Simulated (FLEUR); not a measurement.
A self-consistent single point of TiC (I4mm, 2 atoms in the cell) with FLEUR.

Computed with PBE, all-electron FLAPW (FLEUR), scalar-relativistic valence run with FLEUR.

```yaml
crystal:
  lattice:
    - [0.00000, 2.15850, 2.15850]
    - [2.15850, 0.00000, 2.15850]
    - [2.15850, 2.15850, 0.00000]
  atoms:
    - { symbol: Ti, position: [0.01158, 0.01158, 0.98842] }
    - { symbol: C, position: [0.50000, 0.50000, 0.50000] }
```

Reference input (self-consistent single point, DFT, PBE, all-electron FLAPW (FLEUR), scalar-relativistic valence): Kmax = 4.5 1/bohr; GmaxXC = 18 1/bohr; xcFunctional = pbe; jspins = 1; l_soc = F; mode = hist; fermiSmearingEnergy = 0.00367493 Htr; mesh (inpgen div1-3) = 6 6 6; inpgen gamma flag = true; Gmax = 18 1/bohr; numbands = 0; maxIterBroyd = 99. This run's input differs from it in these lines:

```diff
@@ -14,3 +14,3 @@
 &comp jspins=1 /
-&kpt div1=6 div2=6 div3=6 gamma=t /
+&kpt div1=2 div2=2 div3=2 /
 &end /
```

The program printed (abridged):

```
      Welcome to FLEUR        (www.flapw.de)
      MaX-Release 8.1          (www.max-centre.eu)
 bin size:            3
**************FLEUR-Error*****************
Error message: Bin size too small
Error occurred in subroutine: types_kpts%gen_bz
Error from PE:0/1
 Last known location:
```

The program stopped before any SCF iteration. 

The starting cell has typed, rounded lattice constants, without a prior relaxation at this level. Its lattice was rescaled by up to half a per cent. One atom was moved a little off its site on purpose. Values depend on the basis (sphere radii, cutoffs, local orbitals), which need not be converged.
